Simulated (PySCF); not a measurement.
Gas-phase reaction: 6 Ge2H6 + C3H6 (propylene) = 3 CH3GeH3 + 3 Ge3H8

Energies from PySCF, thermal terms from the rigid-rotor harmonic-oscillator model, ideal gas at 1 bar. † marks an energy on the PBE0/def2-TZVP geometry and frequencies. All species are closed-shell singlets. Ge: all electrons, no relativistic terms.

BLYP/def2-TZVP† gives ΔH°(298 K) = -127 kJ.

**Question.** What do PBE/def2-TZVP†, PBE0/def2-QZVP†, HF/def2-TZVP† give?

**Answer.** PBE/def2-TZVP†: -160 kJ; PBE0/def2-QZVP†: -170 kJ; HF/def2-TZVP†: -133 kJ. For scale, ΔH°(298 K) is -127 kJ at this level, -171 kJ at ωB97M-V/def2-TZVP†, and runs from -203 to -127 kJ over the 18 levels computed.
